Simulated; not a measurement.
**BaMgHN (built on the sites of a database entry of Ba2HN): from the cell to its phonons**

The cell of BaMgHN (built on the sites of a database entry of Ba2HN) is at rest. What are its phonons? After the zone centre comes a 2×2×2 q mesh on a 10×10×10 k mesh.

Calculated with an electronic-structure code; DFT LDA, scalar-relativistic, plane waves, PAW.

The structure was built from a prototype and need not be the compound's stable phase.

### Step 1. Starting point

It takes space group R3m (No. 160, trigonal). Conventional cell: a = 3.473 Å, b = 3.473 Å, c = 18.007 Å, α = 90.00°, β = 90.00°, γ = 120.00°. Nearest to Mg lie 3 N at 2.22 Å. Nearest to Ba lie 3 N at 2.55 Å and 3 H at 2.87 Å. Nearest to H lie 3 Mg at 2.46 Å and 3 Ba at 2.87 Å. N has 3 Mg at 2.22 Å and 3 Ba at 2.55 Å nearest. Farther neighbours and most contacts between anions are not listed.

Coordinates:

```
Mg Ba H N
1.0
     1.73642    1.00252    6.00241
    -1.73642    1.00252    6.00241
     0.00000   -2.00504    6.00241
Mg Ba H N
1 1 1 1
Direct
  0.23673 0.23673 0.23673
  0.76334 0.76334 0.76334
  0.98234 0.98234 0.98234
  0.51759 0.51759 0.51759
```

### Step 2. Zone-centre response

The cell comes from relaxations at this level that are not shown. The zone centre comes first: it holds the modes that light can see, as far as symmetry allows. The response to a homogeneous field gives the Born charges and the dielectric tensor, and its change with displacement the Raman tensors.

The input, input.yaml:

```yaml
crystal:
  lattice:
    - [1.7364178466, 1.0025229554, 6.0024069404]
    - [-1.7364178466, 1.0025229554, 6.0024069404]
    - [0.0, -2.0050409781, 6.0024077642]
  atoms:
    - { symbol: Mg, position: [0.2367323637, 0.2367323637, 0.2367323637] }
    - { symbol: Ba, position: [0.7633362164, 0.7633362164, 0.7633362164] }
    - { symbol: H, position: [-0.0176594457, -0.0176594457, -0.0176594457] }
    - { symbol: "N", position: [0.5175908657, 0.5175908657, 0.5175908657] }
kpoints:
  mp_grid: { grid: [9, 9, 9] }
hamiltonian:
  xc: lda
scf:
  occupations: { method: fixed }
output:
  eigenvalues: true
phonons:
  method: dfpt
  dielectric: true
  rigid_motions: translations
  raman: true
```

Started as:

```bash
$ dft run input.yaml --threads 4 --pin off --max-ram 7168MiB --backend cpu --events-out ev --progress --plain --runs-dir out
```

Numbers of over 12 decimals in the logs are rounded to 6 here.

The program printed:

```text
Engine: dft, aarch64-unknown-linux-gnu
Pseudopotentials: kind: paw
Pseudopotential: Mg, paw, valence charge 10, recommended cutoff 420 eV (normal), Mg.paw
Pseudopotential: Ba, paw, valence charge 10, recommended cutoff 420 eV (normal), Ba.paw
Pseudopotential: H, paw, valence charge 1, recommended cutoff 420 eV (normal), H.paw
Pseudopotential: N, paw, valence charge 5, recommended cutoff 420 eV (normal), N.paw
Functional definition: SPW92
  exchange = slater_x
  correlation = pw_c
Crystal: 4 atoms, lattice volume = 62.694 Å³
Basis set: ecut = 420 eV, 1239 PW (Γ), exchange–correlation on 90×90×90 points (8 copies of the dense FFT grid, shifted against one another)
Bands: 17, of which v1, the nominal top of the filled ones, is band 13 counted from 1 (12 counted from 0)
Symmetry: 6 space group operations
k-points: 205 of 729 (irreducible under 2 space group operations, time reversal used)
Non-local potential: Mg, projectors of the file, l = 0: 3, l = 1: 2, l = 2: 1
Non-local potential: Ba, projectors of the file, l = 0: 3, l = 1: 2, l = 2: 2, l = 3: 2
Non-local potential: H, projectors of the file, l = 0: 2, l = 1: 1
Non-local potential: N, projectors of the file, l = 0: 2, l = 1: 2, l = 2: 1
PAW form: soft (Blöchl's): semilocal exchange-correlation on the pseudo side does not see the compensation charge
PAW frozen core: Mg, regenerated for the run's functional, and the local potential with it (the file was generated under x = pbe(κ = 0.804, μ = 0.219515), c = pbe(β = 0.066725))
PAW frozen core: Ba, regenerated for the run's functional, and the local potential with it (the file was generated under x = pbe(κ = 0.804, μ = 0.219515), c = pbe(β = 0.066725))
PAW frozen core: N, regenerated for the run's functional, and the local potential with it (the file was generated under x = pbe(κ = 0.804, μ = 0.219515), c = pbe(β = 0.066725))
PAW one-centre angular grid: Mg, 110 points (default); XC on 64 Gauss nodes
PAW one-centre angular grid: Ba, 194 points (default); XC on 64 Gauss nodes
PAW one-centre angular grid: H, 110 points (default); XC on 64 Gauss nodes
PAW one-centre angular grid: N, 110 points (default); XC on 64 Gauss nodes
Initial density: superposition of atomic densities (neutral atoms: chi_scale 0, normalization atom), corrected by the library's trained network
Initial wavefunctions: pseudopotential atomic-orbital guess
Functional: x = slater, c = lda
SCF iter   1: F=—  HF=-8072.521761 eV  |F-HF|=—  |Δ(HF+E_count)|=         —  Δρ=1.00e-2  dr2=6.55e-2  ethr=1.77e-3  ⟨swp⟩=4.5  Hψ=16918  notcnv=0  defer=336
preconditioner: auto → none  [insulator: Δε(μ)=1.093 eV  Ē_g=10.686 eV  n_scr=16 (ndim 8)  ℏωp=18.8 eV  f_vac=0.000  ε∞_Penn≈4.1]
SCF iter   2: F=—  HF=-8072.516675 eV  |F-HF|=—  |Δ(HF+E_count)|=   5.09e-3  Δρ=9.41e-3  dr2=7.69e-2  ethr=2.52e-4  ⟨swp⟩=2.6  Hψ=6715  notcnv=0  defer=404
SCF iter   3: F=—  HF=-8072.503223 eV  |F-HF|=—  |Δ(HF+E_count)|=   1.35e-2  Δρ=2.95e-3  dr2=6.97e-3  ethr=2.52e-4  ⟨swp⟩=2.9  Hψ=5130  notcnv=0  defer=406
SCF iter   4: F=—  HF=-8072.501707 eV  |F-HF|=—  |Δ(HF+E_count)|=   1.52e-3  Δρ=7.41e-4  dr2=2.19e-4  ethr=2.68e-5  ⟨swp⟩=2.9  Hψ=6074  notcnv=0  defer=407
SCF iter   5: F=—  HF=-8072.501657 eV  |F-HF|=—  |Δ(HF+E_count)|=   5.00e-5  Δρ=2.27e-4  dr2=1.81e-5  ethr=8.42e-7  ⟨swp⟩=2.2  Hψ=5552  notcnv=0  defer=385
SCF iter   6: F=—  HF=-8072.501655 eV  |F-HF|=—  |Δ(HF+E_count)|=   2.22e-6  Δρ=4.87e-5  dr2=1.99e-6  ethr=6.95e-8  ⟨swp⟩=2.3  Hψ=4817  notcnv=0  defer=184
SCF iter   7: F=—  HF=-8072.501627 eV  |F-HF|=—  |Δ(HF+E_count)|=   2.74e-5  Δρ=1.38e-5  dr2=8.94e-8  ethr=7.64e-9  ⟨swp⟩=2.0  Hψ=4642  notcnv=0  defer=37
SCF iter   8: F=—  HF=-8072.501627 eV  |F-HF|=—  |Δ(HF+E_count)|=   9.38e-9  Δρ=3.22e-6  dr2=4.26e-9  ethr=3.44e-10  ⟨swp⟩=2.3  Hψ=5131  notcnv=0  defer=36
SCF iter   9: F=—  HF=-8072.501627 eV  |F-HF|=—  |Δ(HF+E_count)|=  8.52e-10  Δρ=5.07e-7  dr2=1.02e-10  ethr=1.64e-11  ⟨swp⟩=2.4  Hψ=5332  notcnv=0  defer=37
SCF iter  10: F=-8072.501627 eV  HF=-8072.501627 eV  |F-HF|=3.64e-12  |Δ(HF+E_count)|=  2.55e-11  Δρ=7.85e-8  dr2=2.06e-12  ethr=1.00e-12  ⟨swp⟩=9.1  Hψ=24511  notcnv=0
SCF 1 converged in 10 iterations: F = -8072.501627 eV  dr2 = 2.06e-12
  greatest PAW one-centre occupation: 1.000 electrons in one spin orbital (limit 2), on the Mg atom at site 0 (counted from 0), in its partial waves of l = 1
NSCF: frozen V_eff on 10 k-points
DFPT response loops at Γ: preconditioner auto → Resta (q_TF=auto, 2.356 Å⁻¹)  ε∞=7.0 (no band partly filled); β = 1.00, the filter's whole step (`scf.mixing.beta` (0.50) is not read by the response loops at its default; to damp them type it under 1.00, their step now; it binds the ground state too); Broyden in place of MSR1
── the response to a field inside a basis, on 12×12×12 k-points: an SCF that follows is theirs, and a resumed run solves both again ──
Bands: 14, of which v1, the nominal top of the filled ones, is band 13 counted from 1 (12 counted from 0)
k-points: 182 of 1728 (time reversal used)
Initial density: handed on by an earlier stage of this run
Initial wavefunctions: pseudopotential atomic-orbital guess (no wavefunctions were taken with the density)
Eigensolver: Dense (182 Hₖ)
SCF iter   1: F=—  HF=-8072.502172 eV  |F-HF|=—  |Δ(HF+E_count)|=         —  Δρ=2.21e-4  dr2=6.45e-6  ethr=1.00e-1
preconditioner: auto → none  [insulator: Δε(μ)=1.165 eV  Ē_g=8.687 eV  n_scr=16 (ndim 8)  ℏωp=18.8 eV  f_vac=0.000  ε∞_Penn≈5.7]
SCF iter   2: F=—  HF=-8072.502174 eV  |F-HF|=—  |Δ(HF+E_count)|=   1.15e-6  Δρ=1.21e-4  dr2=7.41e-6  ethr=2.48e-8
SCF iter   3: F=—  HF=-8072.502173 eV  |F-HF|=—  |Δ(HF+E_count)|=   2.14e-7  Δρ=8.83e-5  dr2=3.65e-6  ethr=2.48e-8
SCF iter   4: F=—  HF=-8072.502173 eV  |F-HF|=—  |Δ(HF+E_count)|=   4.48e-7  Δρ=1.96e-5  dr2=8.03e-8  ethr=1.41e-8
SCF iter   5: F=—  HF=-8072.502173 eV  |F-HF|=—  |Δ(HF+E_count)|=   1.05e-8  Δρ=3.64e-6  dr2=2.83e-9  ethr=3.09e-10
SCF iter   6: F=—  HF=-8072.502173 eV  |F-HF|=—  |Δ(HF+E_count)|=   1.07e-9  Δρ=7.84e-7  dr2=4.52e-10  ethr=1.09e-11
SCF iter   7: F=-8072.502173 eV  HF=-8072.502173 eV  |F-HF|=9.09e-13  |Δ(HF+E_count)|=  7.91e-11  Δρ=1.87e-7  dr2=1.02e-11  ethr=1.74e-12
SCF 1 converged in 7 iterations: F = -8072.502173 eV  dr2 = 1.02e-11
DFPT response loops at Γ: preconditioner auto → Resta (q_TF=auto, 2.356 Å⁻¹)  ε∞=7.2 (no band partly filled); β = 1.00, the filter's whole step (`scf.mixing.beta` (0.50) is not read by the response loops at its default; to damp them type it under 1.00, their step now; it binds the ground state too); Broyden in place of MSR1
DFPT response loops at Γ: mixed as the last ones told, above
SCF converged after 10 iterations
Free energy (F): -8072.501627 eV
Harris-Foulkes:  -8072.501627 eV  (|F-HF|=3.64e-12)
Internal energy: -8072.501627 eV  (E = F + TS)
E sigma→0 (E₀):  -8072.501627 eV
Fermi energy:    7.962383 eV
--- Per-component energies (eV) ---
  E_band       = -343.381980
  E_kinetic    = 391.310869
  E_local      = -2244.171937  (includes V_loc(G=0)·N_el)
  E_nonlocal   = 205.338905
  E_hartree    = 827.853649
  E_xc         = -266.272980
  E_vxc        = -263.862250  (∫ρ·V_xc dr)
  E_paw        = -5447.418718  (= ΣΔE_a)
  E_vpaw       = -87.703921  (= ΣTr[D̂ρ^β])
  E_aug_tail   = -0.000949  (compensation charges beyond the density's cutoff)
  E_ewald      = -1539.653505
  E_core_change = 0.513039  (= ΣΔE_core)
  E_smearing   = -0.000000  (= −TS)
  E_closure    = -0.000000  (closes the sum)
  Σ components = -8072.501627   (vs F -8072.501627, Δ=0.00e0)
--- Band table (eV; the first three rows and the last of 205) ---
  k-point 0: bands = [... 9 lower, 4.2864, 6.5677, 7.5511, 7.5511, 11.0020, 12.8469, 12.8469, 13.4761]
  k-point 1: bands = [... 9 lower, 4.2298, 6.8323, 7.4934, 7.5585, 11.0420, 12.1016, 13.0401, 13.4298]
  k-point 2: bands = [... 9 lower, 4.2251, 6.8030, 7.5272, 7.6604, 10.5621, 11.8198, 13.2294, 13.6871]
  k-point 204: bands = [... 9 lower, 3.9521, 6.9385, 7.5748, 7.7395, 10.3914, 11.8924, 12.8477, 13.0335]
--- Phonons (Γ-DFPT): 8 representative perturbations + reference, on 205 of 729 k-points (Σ response iterations 27) ---
  k mesh reduced under 2 symmetry operations, with k and −k counted as one. Each operation leaves every solved perturbation unchanged. A smaller set is not considered because the run solves the response to a homogeneous field
  ASR residual: 4.167e-5 → 0.000e0 eV/Å²; symmetrization residual: 1.615e-4 eV/Å²
  ASR residual per site (eV/Å²): 4.17e-5 1.01e-5 1.28e-5 1.85e-5
  Γ frequencies (cm⁻¹): 0.00 0.00 0.00 140.82 140.82 237.46 237.46 301.72 396.23 408.83 408.83 780.48
  ε∞ (high-frequency dielectric tensor):
        8.604402     0.000000     0.000000
        0.000000     8.604402    -0.000000
        0.000000    -0.000000     6.869574
  ε⁰ (static dielectric tensor: ions relaxed, cell fixed):
       48.077591    -0.000000     0.000000
       -0.000000    48.077591    -0.000009
        0.000000    -0.000009    15.509629
  ε⁰ − ε∞ (ionic part):
       39.473189    -0.000000     0.000000
       -0.000000    39.473189    -0.000008
        0.000000    -0.000008     8.640055
  softest optical mode at Γ: 140.82 cm⁻¹; the repairs (sum rule, projections) moved no ω² at Γ by more than (22.94 cm⁻¹)²
  Born effective charges Z* (e; rows j = field, columns β = displacement):
    site 0:
         2.15803    0.00000    0.00000
        -0.00000    2.15803   -0.00000
         0.00000   -0.00000    1.99762
    site 1:
         2.80554    0.00000    0.00000
         0.00000    2.80554   -0.00000
        -0.00000   -0.00000    2.01236
    site 2:
        -1.27409    0.00000    0.00000
        -0.00000   -1.27409   -0.00000
        -0.00000   -0.00000   -1.31758
    site 3:
        -3.68948    0.00000    0.00000
        -0.00000   -3.68948    0.00000
        -0.00000    0.00000   -2.69240
  Z* charge neutrality: 1.070e-3 e pre-enforcement
  solved inside a basis spanned on kpoints, on 12×12×12 k-points: ε∞ is read to err by 2.6e-2, Z* by 1.3e-2 e (field_mesh: kpoints solves on kpoints); Z* is corrected for what the basis lacks
  Raman tensors (in the event stream and the table raman_tensors.tsv): an entry may err by 1.0e0 Å², one of the second-order susceptibility by 9.9e0 pm/V (basis, points and sum rule); their sum over the sites missed zero by 1.233e-4 Å² ahead of its enforcement
  optical modes at Γ without the LO–TO term, one row a degenerate level:
      ω (cm⁻¹)  modes    IR ((D/Å)²/amu)  static Raman (Å⁴/amu)  depolarisation
        140.82      2             0.3142                25.9969           0.750
        237.46      2           129.7775              1912.8885           0.750
        301.72      1             0.9996              1807.9511           0.000
        396.23      1            32.2476                46.4240           0.711
        408.83      2             0.5432               108.0202           0.750
        780.48      1            22.8940              1002.1015           0.053
  optical modes at Γ + LO–TO along q̂ = [1.0000, 0.0000, 0.0000]:
      ω (cm⁻¹)  modes    IR ((D/Å)²/amu)  static Raman (Å⁴/amu)  depolarisation
        140.82      1             0.1571                12.9984           0.750
        141.09      1             0.0024                31.6970           0.750
        237.46      1            64.8887               956.4442           0.750
        301.72      1             0.9996              1807.9511           0.000
        396.23      1            32.2476                46.4240           0.711
        407.85      1             0.1499                87.1506           0.750
        408.83      1             0.2716                54.0101           0.750
        561.57      1            65.1651              6881.2835           0.750
        780.48      1            22.8940              1002.1015           0.053
  optical modes at Γ + LO–TO along q̂ = [0.0000, 1.0000, 0.0000]:
      ω (cm⁻¹)  modes    IR ((D/Å)²/amu)  static Raman (Å⁴/amu)  depolarisation
        140.82      1             0.1571                12.9984           0.750
        141.09      1             0.0024                31.6970           0.750
        237.46      1            64.8887               956.4442           0.750
        301.72      1             0.9996              1807.9511           0.000
        396.23      1            32.2476                46.4240           0.711
        407.85      1             0.1499                87.1506           0.750
        408.83      1             0.2716                54.0101           0.750
        561.57      1            65.1651              6881.2835           0.750
        780.48      1            22.8940              1002.1015           0.053
  optical modes at Γ + LO–TO along q̂ = [0.0000, 0.0000, 1.0000]:
      ω (cm⁻¹)  modes    IR ((D/Å)²/amu)  static Raman (Å⁴/amu)  depolarisation
        140.82      2             0.3142                25.9969           0.750
        237.46      2           129.7775              1912.8885           0.750
        303.94      1             0.0724              2079.5330           0.000
        408.83      2             0.5432               108.0202           0.750
        527.56      1            16.7907              3444.6969           0.038
        874.36      1            39.2781              1989.9774           0.085
```

Elapsed: 7.7 min, on 4 threads of Arm Neoverse V1, shared host; peak memory 2.1 GiB; 30 min of CPU time.

Reading the cycles: dr2 is the Hartree energy of the density residual (eV), the measure of convergence; HF is the Harris–Foulkes estimate of the energy, which meets the free energy F at convergence.

Numbers from this step:

- gap on the k-mesh: 1.219 eV
- volume per atom: 15.67 Å³
- sum-rule residual before enforcement: 4.17e-5 eV/Å²
- miss of the charge sum rule: 0.001070 e
- estimated error of the dielectric tensor: 0.02611
- estimated error of the Born charges: 0.01289 e
- point group: 3m
- highest optical mode at the zone centre (no LO-TO term): 780.5 cm⁻¹
- lowest optical zone-centre mode: 140.8 cm⁻¹
- mean high-frequency dielectric constant: 8.026
- largest Born charge (third of the trace): -3.357 e
- mean static dielectric constant: 37.22
- top of the zone-centre spectrum with the field: 874.4 cm⁻¹

Without the LO-TO term. Patterns of degenerate modes are one choice out of their space. Modes at Γ, with each element's share of the kinetic energy:

| mode | frequency (cm⁻¹) | symmetry | Mg % | Ba % | H % | N % |
| --- | --- | --- | --- | --- | --- | --- |
| 1 | 0.0 | acoustic | 14 | 78 | 1 | 8 |
| 2 | 0.0 | acoustic | 14 | 78 | 1 | 8 |
| 3 | 0.0 | acoustic | 14 | 78 | 1 | 8 |
| 4 | 140.8 | E | 72 | 19 | 1 | 8 |
| 5 | 140.8 | E | 72 | 19 | 1 | 8 |
| 6 | 237.5 | E | 4 | 3 | 63 | 31 |
| 7 | 237.5 | E | 4 | 3 | 63 | 31 |
| 8 | 301.7 | A1 | 60 | 22 | 1 | 17 |
| 9 | 396.2 | A1 | 26 | 0 | 9 | 65 |
| 10 | 408.8 | E | 10 | 0 | 36 | 53 |
| 11 | 408.8 | E | 10 | 0 | 36 | 53 |
| 12 | 780.5 | A1 | 0 | 0 | 90 | 10 |

Displacements in mode 4 (140.8 cm⁻¹), the largest set to 1:
```
Mg1  1.00  0.00  0.00
Ba2 -0.22  0.00  0.00
H3  -0.43  0.00  0.00
N4   0.44  0.00  0.00
```

Displacements in mode 7 (237.5 cm⁻¹), the largest set to 1:
```
Mg1 -0.05  0.00  0.00
Ba2 -0.02  0.00  0.00
H3   1.00  0.00  0.00
N4   0.19  0.00  0.00
```

Optical modes at the zone centre, without and with the macroscopic field of the longitudinal modes; each column is sorted by frequency, so a row need not hold one and the same mode. Modes with and without the field, by row:

| rank among optical modes | no field (cm⁻¹) | q along (1, 0, 0) (cm⁻¹) | q along (0, 0, 1) (cm⁻¹) |
| --- | --- | --- | --- |
| 1 | 140.8 | 140.8 | 140.8 |
| 2 | 140.8 | 141.1 | 140.8 |
| 3 | 237.5 | 237.5 | 237.5 |
| 4 | 237.5 | 301.7 | 237.5 |
| 5 | 301.7 | 396.2 | 303.9 |
| 6 | 396.2 | 407.9 | 408.8 |
| 7 | 408.8 | 408.8 | 408.8 |
| 8 | 408.8 | 561.6 | 527.6 |
| 9 | 780.5 | 780.5 | 874.4 |

Born charge (rows field, columns displacement) (e), principal values of the symmetric part by kind of site:

| atom | atoms with these values | low | middle | high | mean |
| --- | --- | --- | --- | --- | --- |
| Mg1 | 1 | 2.00 | 2.16 | 2.16 | 2.10 |
| Ba2 | 1 | 2.01 | 2.81 | 2.81 | 2.54 |
| H3 | 1 | -1.32 | -1.27 | -1.27 | -1.29 |
| N4 | 1 | -3.69 | -3.69 | -2.69 | -3.36 |

In full for Ba2:

```
2.81 0.00 0.00
0.00 2.81 0.00
0.00 0.00 2.01
```

High-frequency dielectric tensor:

```
8.60 0.00 0.00
0.00 8.60 0.00
0.00 0.00 6.87
```

Static dielectric tensor (ions relaxed, fixed cell):

```
48.08  0.00  0.00
 0.00 48.08  0.00
 0.00  0.00 15.51
```

Transverse modes. Infrared lines, with heights relative to the strongest:

| position (cm⁻¹) | label | relative intensity |
| --- | --- | --- |
| 141 | E | 0.2 |
| 238 | E | 100 |
| 302 | A1 | 0.8 |
| 396 | A1 | 25 |
| 409 | E | 0.4 |
| 780 | A1 | 18 |

Activity x (w_L - w)^4 (n + 1)/w, 532 nm, 300 K; the tensors are static ones, while 532 nm light lies above the computed direct gap, where resonance would change the heights; modes without the macroscopic field alone. Raman lines, with heights relative to the strongest:

| position (cm⁻¹) | label | relative intensity |
| --- | --- | --- |
| 141 | E | 3.2 |
| 238 | E | 100 |
| 302 | A1 | 65 |
| 396 | A1 | 1.1 |
| 409 | E | 2.5 |
| 780 | A1 | 10 |

Static second-order susceptibility (pm/V), twice the coefficient d of second-harmonic generation. Second order susceptibility, by row:

| field along | xx | yy | zz | yz | xz | xy |
| --- | --- | --- | --- | --- | --- | --- |
| x | 0 | 0 | 0 | 0 | 255.3 | 361.4 |
| y | 361.4 | -361.4 | 0 | 255.3 | 0 | 0 |
| z | 255.3 | 255.3 | 38.53 | 0 | 0 | 0 |

Before it was imposed, the acoustic sum rule was missed by 4.2e-5 eV/Å² and the charge sum rule by 0.0011 e. Small misses are needed for a sound result but don't prove that mesh and cutoff are converged. The lowest optical mode is real, 141 cm⁻¹.

[end of part 1 of 2]

[Logs are printed without paths, hosts, clocks, repeated set-up lines and the standing remarks that a program may print on its own settings, such as how far it seeks lower states.]

[Hosts, paths, dates, database ids (printed as entryN), source tags and the programs' standing remarks are cut or masked in the printed files.]
